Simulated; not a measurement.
Space group P-6m2 (No. 187); a = 3.586 Å, b = 3.586 Å, c = 3.285 Å, α = 90.00°, β = 90.00°, γ = 120.00°

```
atom  site  symmetry       x       y       z
----  ----  --------  ------  ------  ------
Mg      1a      -6m2  0.0000  0.0000  0.0000
S       1f      -6m2  0.6667  0.3333  0.5000
```

### Question
Treat the ions as point charges Mg +2, S -2: what are the Madelung potentials and the lattice sum per formula unit?

### Answer
Ewald energy -37.54 eV per MgS (-3622 kJ/mol). Potentials: Mg (1a) -18.77 V, S (1f) 18.77 V (zero of potential: the cell average). This is the point-charge term alone, without repulsion, polarisation or covalency.

Relaxed structure: HSE06, not spin-polarised, no dispersion term. The cell is a decorated prototype, which may or may not be a known phase. (spglib and pymatgen; tolerance 0.01 Å.)
